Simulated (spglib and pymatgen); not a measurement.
## Ba₃LiIr₂O₉ structure problem

The cell below is in an arbitrary setting: basis, origin, orientation and order of atoms are not standard.

```
Ba3LiIr2O9
1.0
    0.00000     0.00000   -14.37644
    5.81239     0.00000     0.00000
    2.90619    -5.03368    14.37644
Ba Ir Li O
6 4 2 18
Direct
  0.49663   0.72167   0.88440
  0.49868   0.38834   0.55107
  0.99868   0.38834   0.55107
  0.16741   0.72167   0.88440
  0.00074   0.05500   0.21774
  0.32996   0.05500   0.21774
  0.73624   0.72167   0.88440
  0.76113   0.05500   0.21774
  0.92780   0.72167   0.88440
  0.56957   0.05500   0.21774
  0.74868   0.38834   0.55107
  0.24868   0.38834   0.55107
  0.51411   0.90377   0.06650
  0.50593   0.04226   0.72411
  0.52954   0.87291   0.58193
  0.99143   0.73442   0.37803
  0.65985   0.73442   0.37803
  0.50593   0.56138   0.72411
  0.96782   0.90377   0.52021
  0.98325   0.41920   0.03564
  0.17897   0.21530   0.89715
  0.98681   0.56138   0.20499
  0.99143   0.21530   0.37803
  0.51411   0.35748   0.06650
  0.51055   0.21530   0.89715
  0.31839   0.56138   0.20499
  0.83751   0.04226   0.72411
  0.98325   0.87291   0.03564
  0.83751   0.56138   0.72411
  0.65985   0.21530   0.37803
```

Problem. What is the symmetry of this crystal? Give space group, standard cell and sites.

Solution. Hexagonal, point group 6/mmm, Pearson symbol hP30; the primitive cell holds 30 atoms. Sites, in one of the equivalent choices of origin:

Space group P6₃/mmc (No. 194); a = b = 5.8124 Å, c = 14.3764 Å, α = β = 90.00°, γ = 120.00°

```tsv
atom	site	symmetry	x	y	z
Ba	4f	3m.	0.6667	0.3333	0.0854
Ba	2b	-6m2	0.0000	0.0000	0.2500
Li	2a	-3m.	0.0000	0.0000	0.0000
Ir	4f	3m.	0.3333	0.6667	0.1542
O	12k	.m.	0.1730	0.3461	0.0842
O	6h	mm2	0.0309	0.5154	0.2500
```

The structure is the DFT-relaxed one (GGA, GGA+U or r2SCAN) of Materials Project entry mp-554837. Worked out with spglib and pymatgen to 0.01 Å.
